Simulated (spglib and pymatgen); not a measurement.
Simulated powder pattern, Cu Kα, λ = 1.54184 Å (kinematic, ideal powder, no thermal factors, no anomalous dispersion; the 14 strongest lines at most, above 1 %, up to 2θ = 90°):

```tsv
2θ (°)	I/Imax (%)
22.27	20
29.45	100
30.10	19
30.24	22
41.02	7.3
41.07	7.3
43.19	20
51.75	9.0
51.84	10
53.05	15
53.23	20
53.32	7.9
61.12	8.2
70.80	6.4
```

Question: Which structure gives this pattern?
A) Pb2ClOF, Cmme (No. 67), a = 5.8302 Å, b = 12.8200 Å, c = 5.8688 Å, α = β = γ = 90.00°
B) SbPbBrO2, Cmcm (No. 63), a = 5.7572 Å, b = 12.9228 Å, c = 5.5699 Å, α = β = γ = 90.00°
C) Pb2BrOF, Cmme (No. 67), a = 5.9103 Å, b = 13.1875 Å, c = 5.9385 Å, α = β = γ = 90.00°
D) HPbBrO, Pnma (No. 62), a = 7.5047 Å, b = 4.1486 Å, c = 10.1790 Å, α = β = γ = 90.00°

Answer: C, Pb2BrOF, Cmme (No. 67), a = 5.9103 Å, b = 13.1875 Å, c = 5.9385 Å, α = β = γ = 90.00°

Other candidates: Pb2ClOF, DFT-relaxed, Materials Project mp-23104; HPbBrO, DFT-relaxed, Materials Project mp-643727; SbPbBrO2, DFT-relaxed, Materials Project mp-1206466.

Structure: Materials Project mp-1206495, relaxed with DFT. Analysis: spglib and pymatgen, 0.01 Å.
